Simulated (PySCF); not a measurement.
Gas-phase reaction: 2 HCl + N2 + 4 BHCl2 ⇌ 2 BCl2 + 2 BCl3.NH3

Computed with PySCF (xtb for GFN2) and rigid-rotor harmonic-oscillator thermochemistry at 1 bar. † marks an energy on the PBE0/def2-TZVP geometry and frequencies; other levels use their own. CCSD(T) freezes the core. Open shells (unrestricted): BCl2 (multiplicity 2); the rest are closed-shell singlets. GFN2 has no spin-polarisation term. Adducts (BCl3.NH3) have no counterpoise correction, and HF, PBE, BLYP, B3LYP and PBE0 lack dispersion. BCl3.NH3: computed as isolated molecules; such fragments, hydroxides, amides, oligomers or adducts are transient or little studied in the gas. CCSD(T) isn't extrapolated to the basis-set limit.

```csv
level,"ΔH°(298 K), kJ"
CCSD(T)/def2-TZVPP†,…
GFN2-xTB,…
HF/def2-TZVP†,85
PBE/def2-TZVP†,3
PBE0/def2-SVP†,…
ωB97X-V/def2-TZVP†,23
```

Task: Complete the blanks.

Result: 
- CCSD(T)/def2-TZVPP†, ΔH°(298 K), kJ: 49
- GFN2-xTB, ΔH°(298 K), kJ: 68
- PBE0/def2-SVP†, ΔH°(298 K), kJ: -72
